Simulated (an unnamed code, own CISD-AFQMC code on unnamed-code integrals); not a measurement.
C2H4, SMILES `C=C` (lower singlet) (charge 0, multiplicity 1). This singlet lies 2.98 eV below the relaxed triplet at the level composite: frozen-core CCSD(T) with HF/cc-pVQZ and the correlation energy extrapolated as X^-3 from cc-pVTZ and cc-pVQZ, plus CCSDT(Q) minus CCSD(T) in cc-pVDZ // B3LYP-D3(BJ)/def2-TZVP (unnamed code).

Z-matrix (Å, degrees):
```
C
C 1 1.3246
H 1 1.0834 2 121.75
H 2 1.0834 1 121.75 3 -180.00
H 1 1.0834 3 116.51 2 -180.00
H 2 1.0834 4 116.51 1 180.00
```
Charge 0, spin multiplicity 1.

Frozen-core correlation energies in cc-pVDZ at a geometry from B3LYP-D3(BJ)/def2-TZVP, on an HF energy of -78.04014 Ha (<S^2> = 0.00). Wave-function levels are from the unnamed code, the walk from an own CISD-AFQMC code on the unnamed code integrals (time step 0.005/Ha, trial state from CCSD amplitudes, largest double 0.13).

```
level     correlation energy (mHa)
--------  ------------------------
MP2                         -274.3
CCSD                        -304.4
CCSD(T)                     -314.1
CCSDT(Q)                    -315.4
```

**Question.** What correlation energy does phaseless AFQMC give, and where does it lie among these levels?

**Answer.** -315.1 ± 0.3 mHa (one standard error). AFQMC minus each level: MP2 -40.8 mHa, CCSD -10.7 mHa, CCSD(T) -1.0 mHa, CCSDT(Q) +0.2 mHa.
